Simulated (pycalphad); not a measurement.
## Phase fractions of Al-15.31Sn-12.83Zn (at.%)

Source of the numbers: pycalphad with the COST 507 light-alloy database (1999); pressure 1 atm. The database dates from 1999; later assessments differ in places, in temperatures and in the compounds included. Phase fractions are per mole of atoms.

```json
[
 {"T (K)": "850", "liquid": "1.000", "fcc": "-", "hcp (Zn)": "-", "bct (Sn)": "-"},
 {"T (K)": "810", "liquid": "0.572", "fcc": "0.428", "hcp (Zn)": "-", "bct (Sn)": "-"},
 {"T (K)": "770", "liquid": "0.394", "fcc": "0.606", "hcp (Zn)": "-", "bct (Sn)": "-"},
 {"T (K)": "730", "liquid": "0.320", "fcc": "0.680", "hcp (Zn)": "-", "bct (Sn)": "-"},
 {"T (K)": "690", "liquid": "0.279", "fcc": "0.721", "hcp (Zn)": "-", "bct (Sn)": "-"},
 {"T (K)": "650", "liquid": "0.253", "fcc": "0.747", "hcp (Zn)": "-", "bct (Sn)": "-"},
 {"T (K)": "610", "liquid": "0.236", "fcc": "0.764", "hcp (Zn)": "-", "bct (Sn)": "-"},
 {"T (K)": "570", "liquid": "0.222", "fcc": "0.778", "hcp (Zn)": "-", "bct (Sn)": "-"},
 {"T (K)": "530", "liquid": "0.211", "fcc": "0.789", "hcp (Zn)": "-", "bct (Sn)": "-"},
 {"T (K)": "490", "liquid": "0.188", "fcc": "0.769", "hcp (Zn)": "0.043", "bct (Sn)": "-"},
 {"T (K)": "450", "liquid": "-", "fcc": "0.752", "hcp (Zn)": "0.093", "bct (Sn)": "0.155"},
 {"T (K)": "410", "liquid": "-", "fcc": "0.739", "hcp (Zn)": "0.106", "bct (Sn)": "0.154"},
 {"T (K)": "370", "liquid": "-", "fcc": "0.731", "hcp (Zn)": "0.115", "bct (Sn)": "0.154"}
]
```
